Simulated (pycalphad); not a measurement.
# Effect of Ce content in Al-Ce

CALPHAD calculation (pycalphad, COST 507 light-alloy database (1999)), 1 atm. The database dates from 1999; later assessments differ in places, in temperatures and in the compounds included. Amounts are mole fractions of atoms.

```csv
alloy,liquidus (°C),first solid,solidus (°C),phases at 477 °C
Al-5.05Ce (at.%),803,AL11_CEND3L,624,"fcc 0.76, AL11_CEND3L 0.24"
Al-15.15Ce (at.%),1202,AL11_CEND3H,624,"AL11_CEND3L 0.71, fcc 0.29"
Al-20.2Ce (at.%),1311,AL2_CEND,624,"AL11_CEND3L 0.94, fcc 0.06"
Al-30.3Ce (at.%),1472,AL2_CEND,1238,"AL2_CEND 0.64, AL3_CEND 0.36"
Al-60.6Ce (at.%),987,AL2_CEND,668,"AL_CEND 0.58, AL_CEND3H 0.42"
```

Database names, with the compositions (at.%) that they take in these runs: AL11_CEND3L: Al 79 Ce 21; AL11_CEND3H: Al 79 Ce 21; AL2_CEND: Al 67 Ce 33; AL3_CEND: Al 75 Ce 25; AL_CEND: Al 50 Ce 50; AL_CEND3H: Ce 75 Al 25.
